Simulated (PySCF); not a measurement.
Gas-phase reaction: SnCl4 + 3 SnH2 + 3 H2 = 4 SnH3Cl

Energies from PySCF, thermal terms from the rigid-rotor harmonic-oscillator model, ideal gas at 1 bar. † marks an energy on the PBE0/def2-TZVP geometry and frequencies; other levels use their own. MP2 and CCSD(T) freeze the core. All species are closed-shell singlets. Sn: scalar-relativistic def2 core potential, no spin-orbit coupling. SnH2, SnH3Cl: computed as isolated molecules; such fragments, hydroxides, amides, oligomers or adducts are transient or little studied in the gas. MP2 isn't extrapolated to the basis-set limit; its ΔH°(298 K) is -298.8 kJ in def2-SVP and -279.1 kJ in def2-TZVPP. CCSD(T) isn't extrapolated to the basis-set limit; its ΔH°(298 K) is -272.5 kJ in def2-SVP and -290.5 kJ in def2-TZVPP. The harmonic model lacks anharmonicity and excited electronic states, which grow with temperature; levels with a mode under 35 cm⁻¹ are left out. Soft modes under 120 cm⁻¹ make the harmonic entropy rough for SnCl4.

```tsv
level	ΔE electronic, kJ	ΔH°(298 K), kJ	ΔS°(298 K), J/K	ΔG°(1600 K), kJ
CCSD(T)/def2-TZVPP†	-319	-291	-343	272
HF/def2-TZVP†	-323	-295	-343	267
MP2/def2-SVP†	-328	-299	-343	263
MP2/def2-TZVPP†	-308	-279	-343	283
PBE/def2-SVP	-288	-262	-346	300
PBE0/def2-QZVP†	-330	-301	-343	261
PBE0/def2-TZVP	-326	-297	-343	265
r2SCAN/def2-TZVP†	-321	-292	-343	270
```
ΔH° is lowest at PBE0/def2-QZVP† and highest at PBE/def2-SVP. No reference value is set beside these.
